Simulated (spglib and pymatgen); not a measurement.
Be3Nb: one structure

Input:

```
CELL_PARAMETERS angstrom
      2.28575     1.31968     7.02520
     -2.28575     1.31968     7.02520
      0.00000    -2.63936     7.02520
ATOMIC_POSITIONS crystal
  Be 0.50000 0.50000 0.50000
  Be 0.33420 0.33420 0.33420
  Be 0.66580 0.66580 0.66580
  Be 0.58365 0.07574 0.58365
  Be 0.41635 0.92426 0.41635
  Be 0.58365 0.58365 0.07574
  Be 0.41635 0.41635 0.92426
  Be 0.07574 0.58365 0.58365
  Be 0.92426 0.41635 0.41635
  Nb 0.00000 0.00000 0.00000
  Nb 0.13991 0.13991 0.13991
  Nb 0.86009 0.86009 0.86009
```

Problem. What is the symmetry of this crystal? Give space group, standard cell and sites.

Solution. Trigonal, point group -3m, Pearson symbol hR12; the primitive cell holds 12 atoms. Sites, in one of the equivalent choices of origin:

Space group R-3m, hexagonal axes (No. 166); a = 4.571 Å, b = 4.571 Å, c = 21.076 Å, α = 90.00°, β = 90.00°, γ = 120.00°

| atom | site | symmetry | x | y | z |
|---|---|---|---|---|---|
| Be | 3b | -3m | 0.0000 | 0.0000 | 0.5000 |
| Be | 6c | 3m | 0.0000 | 0.0000 | 0.3342 |
| Be | 18h | .m | 0.5026 | 0.0053 | 0.0810 |
| Nb | 3a | -3m | 0.0000 | 0.0000 | 0.0000 |
| Nb | 6c | 3m | 0.0000 | 0.0000 | 0.1399 |

The structure is the DFT-relaxed one (GGA, GGA+U or r2SCAN) of Materials Project entry mp-11273. Analysis: spglib and pymatgen, 0.01 Å.
